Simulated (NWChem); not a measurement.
# CH6O2Si2; SMILES O=C([SiH3])O[SiH3]

```xyz
11

O     -1.5202     0.0995     0.0000
C     -0.3473     0.4146     0.0000
Si     0.3202     2.2247     0.0000
O      0.6449    -0.5119     0.0000
Si     0.1969    -2.1736     0.0000
H      1.1511     2.4229     1.2138
H     -0.8363     3.1496     0.0000
H      1.1511     2.4229    -1.2138
H     -0.5632    -2.5183     1.2232
H      1.5078    -2.8627     0.0000
H     -0.5632    -2.5183    -1.2232
```
Atoms are numbered in this order, from 1.

Program: NWChem. Medium grid unless said otherwise, to which SCAN and Minnesota functionals are sensitive. Geometry: optimised at B3LYP/6-31G* (spherical d). Hybrids' shares of exact exchange are those that their runs print; pure functionals count as 0. The functionals differ in more than this share.

```csv
row,share of exact exchange,highest occupied level (eV)
PBE/def2-SVP,0.00,-6.40
PW91/def2-SVP,0.00,-6.45
B3LYP/def2-SVP,0.20,-7.67
PW6B95/def2-SVP,0.28,-8.10
MN15/def2-SVP,0.44,withheld
```

Task: Fit a straight line of the last column on the one before it, predict the withheld value, and compare with the run.

Result: 
1. Means of the 4 shown rows: x = 0.120, y = -7.155. Slope Σ(x − x̄)(y − ȳ)/Σ(x − x̄)² = -0.3676/0.06080 = -6.046; intercept -6.429.
2. The shown rows scatter about the line by 0.026 (root mean square); the largest residual is -0.03, at B3LYP/def2-SVP.
3. At x = 0.44 (MN15/def2-SVP; beyond the shown range) the line gives -9.09.
4. The run gives -8.82, +0.27 from the line, 10.3 times the scatter.
